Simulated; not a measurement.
Checking a run of the unnamed code on CsMgBr₃ (Pnma, 20 atoms in the cell). The aim is a self-consistent single point with DFT, PBEsol, plane waves, default PAW files made with PBE.

Cell that was meant: a = 7.7032 Å, b = 10.8692 Å, c = 7.6775 Å, α = 90.00°, β = 90.00°, γ = 90.00°.

Part of the input:

Input for the unnamed code:
```yaml
    - { symbol: Br, position: [0.21200000, 0.03700000, 0.71300000] }
    - { symbol: Br, position: [0.28800000, 0.96300000, 0.21300000] }
    - { symbol: Br, position: [0.78800000, 0.53700000, 0.28700000] }
basis:
  ecutwfc: 40
kpoints:
  mp_grid: { grid: [3, 2, 3] }
hamiltonian:
```

Output, abridged:

```
   [... lines left out ...]
PAW frozen core: Br, regenerated for the run's functional, and the local potential with it
Initial density: superposition of atomic densities (neutral atoms: chi_scale 0, normalization atom), corrected by the library's trained network
Initial wavefunctions: pseudopotential atomic-orbital guess
Eigensolver: davidson
Functional: x = pbesol(κ = 0.804, μ = 0.12345679012345678), c = pbesol(β = 0.046)
SCF iter   1: F=—  HF=-60851.791399 eV  |F-HF|=—  |Δ(HF+E_count)|=         —  Δρ=6.17e-1  dr2=2.03e3  ethr=1.77e-3  ⟨swp⟩=1.0  Hψ=2949  notcnv=0
all-band conjugate gradients solve this SCF's bands
preconditioner: auto → LDOS
SCF iter   2: F=—  HF=-58969.110815 eV  |F-HF|=—  |Δ(HF+E_count)|=    1.88e3  Δρ=5.63e-2  dr2=3.83e1  ethr=1.77e-3  ⟨swp⟩=7.0  Hψ=4471  notcnv=0  defer=45
   [... lines left out ...]
SCF iter  14: F=—  HF=-58987.987574 eV  |F-HF|=—  |Δ(HF+E_count)|=   3.11e-5  Δρ=1.89e-4  dr2=3.22e-4  ethr=2.45e-8  ⟨swp⟩=1.8  Hψ=1004  notcnv=0  defer=84
SCF iter  15: F=—  HF=-58987.987479 eV  |F-HF|=—  |Δ(HF+E_count)|=   9.50e-5  Δρ=6.59e-5  dr2=4.00e-5  ethr=2.45e-8  ⟨swp⟩=2.0  Hψ=1302  notcnv=0  defer=84
SCF iter  16: F=-58987.987465 eV  HF=-58987.987465 eV  |F-HF|=1.34e-8  |Δ(HF+E_count)|=   1.40e-5  Δρ=7.21e-7  dr2=1.62e-8  ethr=6.25e-11  ⟨swp⟩=20.0  Hψ=5441  notcnv=0
SCF 1 converged in 16 iterations: F = -58987.987465 eV  dr2 = 1.62e-8
Free energy (F): -58987.987465 eV
Internal energy: -58987.948200 eV  (E = F + TS)
E sigma→0 (E₀):  -58987.967833 eV
Entropy (-TS):   -0.039265 eV (-1.963 meV/atom)
Fermi energy:    6.660621 eV
--- Forces (eV/Å), atoms counted from 1 ---
  atom   1  Cs     0.87681873    -0.00000000     0.07810723
  atom   2  Cs     0.87681873     0.00000000    -0.07810723
  atom   3  Cs    -0.87681873    -0.00000000    -0.07810723
  atom   4  Cs    -0.87681873     0.00000000     0.07810723
  atom   5  Mg    -0.00000000     0.00000000     0.00000000
  atom   6  Mg     0.00000000    -0.00000000     0.00000000
  atom   7  Mg    -0.00000000     0.00000000     0.00000000
   [... lines left out ...]
  atom  20  Br    -0.32619466    -0.40787797    -0.11704426
--- Stress (GPa, compression-positive) ---
      -24.261807       0.000000       0.000000
        0.000000     -25.628861       0.000000
        0.000000       0.000000     -23.619961
  P = ⅓ Tr σ = -24.5035 GPa (-245.035 kbar)
  The stress holds the Pulay correction. Without it, at fixed plane waves, as pw.x and ABINIT print it: P = -374.4743 GPa
```

### Question
Is anything amiss in this input, and did it matter?

### Answer
The run is not sound. The fault is this: a cutoff meant in Ry typed as a bare number, read as eV. A bare number is read in the key's own unit, and eV, Ry (13.6 eV) and Ha (27.2 eV) lie far apart, so the setting ends up far from the one that was meant. To fix it, convert the value to the unit that the key expects. The run converged in 16 iterations without an error; against the sound input the free energy goes up by 194 eV/atom, the pressure goes from -0.97 to -24.50 GPa, the largest force goes from 0.535 to 0.937 eV/Å and no clean gap remains on the mesh (levels overlap or are partly filled), against 2.84 eV before. At a fixed set of plane waves, without the program's Pulay estimate, the pressure is -374.47 GPa against -0.98 GPa.

The sound input it was made from differs as follows (other fixes are possible):
```diff
-basis:
-  ecutwfc: 40
```

With that input, the run converged in 7 iterations: free energy E − TS (on the zero of these files) -62860.6219 eV; top of the valence band (on the code's own zero) 2.63 eV; gap on the k-point mesh 2.84 eV; pressure -0.97 GPa; largest force (vector length) 0.535 eV/Å (DFT, PBEsol, plane waves, default PAW files made with PBE).

On the sound input: the starting cell was generated: these elements placed on a structure prototype, without a prior relaxation; it need not be a known phase or ordering of this composition. The unnamed code's pressure includes its estimate of the finite-basis (Pulay) stress.
